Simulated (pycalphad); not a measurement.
Computed with pycalphad from the COST 507 light-alloy database (1999), at 1 atm. The data set is of 1999 and partly superseded. Amounts are mole fractions of atoms. Kinetics are ignored, which matters at the lower temperatures.

Task: Give the equilibrium state of Zr-9.16Sn (at.%) at 750 K.

Result: hcp, fraction 0.546, with 0.15 Sn at.%; SNZR4, fraction 0.454, with 20.0 Sn at.%.

Task: Give the equilibrium state of Zr-9.16Sn (at.%) at 1500 K.

Result: 
```
T = 1500.00 K, P = 101325 Pa, N = 1 mol of atoms
G = -120568 J/mol, H = 26678 J/mol, S = 98.16 J/(mol K)  (SER reference)
chemical potentials (J/mol): Zr -97996, Sn -344420
phase             fraction      x(Zr)      x(Sn)
BCC_A2              0.9216     0.9176     0.0824
SNZR4               0.0784     0.8000     0.2000
```

Database names, with the compositions (at.%) that they take in these runs: SNZR4: Zr 80 Sn 20. BCC_A2 is bcc.
